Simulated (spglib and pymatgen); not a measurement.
An unreduced description of a crystal follows.

```cif
data_Eu8I16
_chemical_formula_sum 'Eu8 I16'
_space_group_name_H-M_alt 'P 1'
_space_group_IT_number 1
_cell_length_a 17.31602
_cell_length_b 15.23625
_cell_length_c 11.40471
_cell_angle_alpha 90.000
_cell_angle_beta 69.951
_cell_angle_gamma 28.371
loop_
_space_group_symop_operation_xyz
  'x, y, z'
loop_
_atom_site_label
_atom_site_type_symbol
_atom_site_fract_x
_atom_site_fract_y
_atom_site_fract_z
_atom_site_occupancy
Eu1 Eu 0.70969 0.51621 0.81156 1
Eu2 Eu 0.15679 0.85057 0.86446 1
Eu3 Eu 0.10627 0.40109 0.31156 1
Eu4 Eu 0.60627 0.61963 0.31156 1
Eu5 Eu 0.55337 0.17253 0.36446 1
Eu6 Eu 0.65679 0.06911 0.86446 1
Eu7 Eu 0.20969 0.29767 0.81156 1
Eu8 Eu 0.05337 0.95399 0.36446 1
I1 I 0.61893 0.46355 0.08193 1
I2 I 0.14993 0.16932 0.42583 1
I3 I 0.32557 0.49368 0.25019 1
I4 I 0.64413 0.93835 0.09409 1
I5 I 0.43749 0.97652 0.92583 1
I6 I 0.60677 0.54401 0.59409 1
I7 I 0.64993 0.76408 0.42583 1
I8 I 0.11893 0.53185 0.08193 1
I9 I 0.11313 0.70612 0.75019 1
I10 I 0.82557 0.08844 0.25019 1
I11 I 0.15629 0.92619 0.58193 1
I12 I 0.65629 0.99449 0.58193 1
I13 I 0.93749 0.38176 0.92583 1
I14 I 0.10677 0.47571 0.59409 1
I15 I 0.14413 0.00665 0.09409 1
I16 I 0.61313 0.30088 0.75019 1
```

Question: What is the symmetry of this crystal? Give space group, standard cell and sites.

Answer: Orthorhombic, point group mmm, Pearson symbol oP24; the primitive cell holds 24 atoms. Sites, in one of the equivalent choices of origin:

Space group Pbca (No. 61); a = 7.8972 Å, b = 15.2362 Å, c = 8.2281 Å, α = β = γ = 90.00°

| atom | site | symmetry | x | y | z |
|---|---|---|---|---|---|
| Eu | 8c | 1 | 0.2764 | 0.3907 | 0.0517 |
| I | 8c | 1 | 0.1622 | 0.2974 | 0.3938 |
| I | 8c | 1 | 0.4939 | 0.0341 | 0.2313 |

The structure is the DFT-relaxed one (GGA, GGA+U or r2SCAN) of Materials Project entry mp-570799. Worked out with spglib and pymatgen to 0.01 Å.
